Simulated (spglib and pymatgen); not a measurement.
Space group P6₃/mmc (No. 194); a = 6.254 Å, b = 6.254 Å, c = 14.633 Å, α = 90.00°, β = 90.00°, γ = 120.00°

```
atom  site  symmetry       x       y       z
----  ----  --------  ------  ------  ------
Rb      4f       3m.  0.3333  0.6667  0.1041
Rb      2b      -6m2  0.0000  0.0000  0.2500
Na      2a      -3m.  0.0000  0.0000  0.0000
Re      4f       3m.  0.6667  0.3333  0.1500
O       6h       mm2  0.5339  0.0677  0.2500
O      12k       .m.  0.3719  0.1860  0.0934
```

Q: Treat the ions as point charges Rb +1, Na +1, Re +7, O -2: what are the Madelung potentials and the lattice sum per formula unit?

A: Ewald energy -725.96 eV per Rb3NaRe2O9 (-70044 kJ/mol). Potentials: Rb (4f) -10.89 V, Rb (2b) -10.93 V, Na (2a) -19.30 V, Re (4f) -64.02 V, O (6h) 31.61 V, O (12k) 26.16 V (zero of potential: the cell average). This is the point-charge term alone, without repulsion, polarisation or covalency.

The structure is the DFT-relaxed one (GGA, GGA+U or r2SCAN) of Materials Project entry mp-1209462. (spglib and pymatgen; tolerance 0.01 Å.)
